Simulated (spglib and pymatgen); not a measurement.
A powder of Ba₂MgWO₆ is cubic.

Simulated powder pattern, Cu Kα, λ = 1.54184 Å (kinematic, ideal powder, no thermal factors, no anomalous dispersion; the 18 strongest lines at most, above 1 %, up to 2θ = 90°):

| 2θ (°) | I/Imax (%) |
|---|---|
| 18.66 | 31 |
| 30.70 | 100 |
| 36.17 | 16 |
| 37.84 | 4.4 |
| 43.97 | 31 |
| 48.16 | 6.8 |
| 54.59 | 41 |
| 58.20 | 6.5 |
| 63.94 | 19 |
| 67.25 | 6.3 |
| 72.59 | 18 |
| 75.73 | 2.1 |
| 80.85 | 6.4 |
| 83.89 | 3.6 |
| 88.92 | 22 |

Q: Index the lines and give the lattice centring and cell parameters.

A: With 1/d² = (h² + k² + l²)/a², the values of sin²θ stand in the ratios 3 : 8 : 11 : 12 : 16 : 19 : 24 : 27 : 32 : 35 : 40 : 43 : 48 : 51 : 56. Centring F, a = 8.236 Å, b = 8.236 Å, c = 8.236 Å, α = 90.00°, β = 90.00°, γ = 90.00°. Lines: 18.66° (111), 30.70° (220), 36.17° (311), 37.84° (222), 43.97° (400), 48.16° (331), 54.59° (422), 58.20° (511)+(333), 63.94° (440), 67.25° (531), 72.59° (620), 75.73° (533), 80.85° (444), 83.89° (551)+(711), 88.92° (642). The structure behind the pattern has space group Fm-3m (No. 225); the lines alone need not fix it.

Coordinates from mp-18986 of the Materials Project (computed, not measured). Analysis: spglib and pymatgen, 0.01 Å.
